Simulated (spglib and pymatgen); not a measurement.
**Cu$_{2}$SiHgSe$_{4}$: one structure**

Cu2SiHgSe4: orthorhombic, a = 8.1244 Å, b = 6.8606 Å, c = 6.6503 Å, α = 90.00°, β = 90.00°, γ = 90.00°.

### Question
Compute d for (-1 -2 3) and (332) and their interplanar angle.

### Answer
d(-1 -2 3) = 1.815 Å, d(332) = 1.547 Å, angle between normals 96.0°; both lie in the zone [-13 11 3].

### Question
Give the spacings of the planes (312) and (103) and the angle between them.

### Answer
d(312) = 2.008 Å, d(103) = 2.139 Å, angle between normals 38.9°; both lie in the zone [3 -7 -1].

### Question
Compute d for (-1 1 2) and (-2 1 1) and their interplanar angle.

### Answer
d(-1 1 2) = 2.808 Å, d(-2 1 1) = 3.094 Å, angle between normals 32.8°; both lie in the zone [-1 -3 1].

Coordinates from mp-1212937 of the Materials Project (computed, not measured). Analysis: spglib and pymatgen, 0.01 Å.
